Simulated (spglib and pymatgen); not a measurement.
A powder of Yb(GeRu)₂ is tetragonal.

Simulated powder pattern, Co Kα, λ = 1.79026 Å (kinematic, ideal powder, no thermal factors, no anomalous dispersion; the 18 strongest lines at most, above 1 %, up to 2θ = 90°):

```json
[
 {"2θ (°)": "20.79", "I/Imax (%)": "2.6"},
 {"2θ (°)": "26.35", "I/Imax (%)": "10"},
 {"2θ (°)": "34.43", "I/Imax (%)": "7.6"},
 {"2θ (°)": "40.01", "I/Imax (%)": "65"},
 {"2θ (°)": "40.56", "I/Imax (%)": "100"},
 {"2θ (°)": "42.30", "I/Imax (%)": "8.8"},
 {"2θ (°)": "49.49", "I/Imax (%)": "59"},
 {"2θ (°)": "55.64", "I/Imax (%)": "9.1"},
 {"2θ (°)": "56.93", "I/Imax (%)": "3.1"},
 {"2θ (°)": "59.64", "I/Imax (%)": "16"},
 {"2θ (°)": "65.45", "I/Imax (%)": "32"},
 {"2θ (°)": "67.10", "I/Imax (%)": "9.2"},
 {"2θ (°)": "72.59", "I/Imax (%)": "19"},
 {"2θ (°)": "76.18", "I/Imax (%)": "21"},
 {"2θ (°)": "81.08", "I/Imax (%)": "14"},
 {"2θ (°)": "86.27", "I/Imax (%)": "7.9"},
 {"2θ (°)": "86.63", "I/Imax (%)": "24"},
 {"2θ (°)": "87.78", "I/Imax (%)": "4.8"}
]
```

Question: Index the lines and give the lattice centring and cell parameters.

Answer: Centring I, a = 4.277 Å, b = 4.277 Å, c = 9.922 Å, α = 90.00°, β = 90.00°, γ = 90.00°. Lines: 20.79° (002), 26.35° (101), 34.43° (110), 40.01° (103), 40.56° (112), 42.30° (004), 49.49° (200), 55.64° (114), 56.93° (211), 59.64° (105), 65.45° (213), 67.10° (204), 72.59° (220), 76.18° (116), 81.08° (215), 86.27° (303), 86.63° (312), 87.78° (224). The structure behind the pattern has space group I4/mmm (No. 139); the lines alone need not fix it.

The structure is the DFT-relaxed one (GGA, GGA+U or r2SCAN) of Materials Project entry mp-21366. (spglib and pymatgen; tolerance 0.01 Å.)
